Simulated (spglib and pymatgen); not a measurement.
**PrVO4: a form to analyse**

Input:

```
PrVO4
1.0
   -3.70459     3.70459     3.24306
    3.70459    -3.70459     3.24306
    3.70459     3.70459    -3.24306
Pr V O
2 2 8
Direct
  0.75000   0.25000   0.50000
  0.00000   0.00000   0.00000
  0.50000   0.50000   0.00000
  0.25000   0.75000   0.50000
  0.15240   0.33142   0.82098
  0.08142   0.76044   0.67902
  0.51044   0.33142   0.17902
  0.08142   0.40240   0.32098
  0.59760   0.91858   0.67902
  0.66858   0.84760   0.17902
  0.23956   0.91858   0.32098
  0.66858   0.48956   0.82098
```

### Question
Find the space group, the conventional cell and the occupied Wyckoff positions.

### Answer
Tetragonal, point group 4/mmm, Pearson symbol tI24; the primitive cell holds 12 atoms. Sites, in one of the equivalent choices of origin:

Space group I4₁/amd, origin choice 1 (No. 141); a = b = 7.4092 Å, c = 6.4861 Å, α = β = γ = 90.00°

```json
[
 {"atom": "Pr", "site": "4a", "symmetry": "-4m2", "x": "0.0000", "y": "0.0000", "z": "0.0000"},
 {"atom": "V", "site": "4b", "symmetry": "-4m2", "x": "0.0000", "y": "0.0000", "z": "0.5000"},
 {"atom": "O", "site": "16h", "symmetry": ".m.", "x": "0.3210", "y": "0.0000", "z": "0.0814"}
]
```

Coordinates from mp-19169 of the Materials Project (computed, not measured). Analysis: spglib and pymatgen, 0.01 Å.
